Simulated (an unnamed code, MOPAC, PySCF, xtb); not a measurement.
Isomers of C5H8: 1 is C1=CCCC1, 2 is C(C=C)C=C; one conformer of each (the lowest of an xTB search), B3LYP-D3(BJ)/def2-TZVP minima.
Isomer 1 (charge 0, multiplicity 1):
```xyz
13

C      0.87944     1.02496     0.13228
C     -0.37620     1.28581    -0.21588
C     -1.18796     0.02826    -0.39485
C     -0.28316    -1.06321     0.22460
C      1.13930    -0.45522     0.25046
H      1.65088     1.77011     0.27811
H     -0.77807     2.27470    -0.39540
H     -1.37740    -0.15492    -1.45910
H     -2.16678     0.08116     0.08750
H     -0.32832    -2.00639    -0.31916
H     -0.60795    -1.26137     1.24746
H      1.74712    -0.80403    -0.59271
H      1.68910    -0.71987     1.15668
```
Isomer 2 (charge 0, multiplicity 1, Z-matrix in Å and degrees):
```
C
H 1 1.0921
H 1 1.0981 2 107.08
C 1 1.5029 2 110.07 3 117.79
C 4 1.3257 1 124.90 2 1.21
H 5 1.0824 4 121.63 1 179.93
H 5 1.0843 6 116.86 4 179.98
H 4 1.0872 5 119.25 6 0.40
C 1 1.5029 2 110.07 3 -117.79
C 9 1.3257 1 124.90 2 -1.21
H 10 1.0824 9 121.63 1 -179.95
H 10 1.0843 11 116.86 9 179.97
H 9 1.0872 10 119.25 11 -0.41
```

No zero-point or thermal terms.

The state that PM6 reach isn't checked.

Run with the unnamed code with Gaussian orbitals; MOPAC for PM6 (differences of heats of formation); PySCF for the dispersion terms; xtb for the GFN methods. Values without a source in brackets are computed.

**Question.** One of these levels gives 0.976 eV for the electronic energy of isomer 2 less that of isomer 1. Name it.
A) GFN1-xTB
B) BLYP-D4/def2-TZVPP
C) PM6
D) PBE0-D3(BJ)/def2-TZVPP

**Answer.** D, PBE0-D3(BJ)/def2-TZVPP. The others give 0.790 (PM6), 1.337 (GFN1-xTB), 0.595 (BLYP-D4/def2-TZVPP)
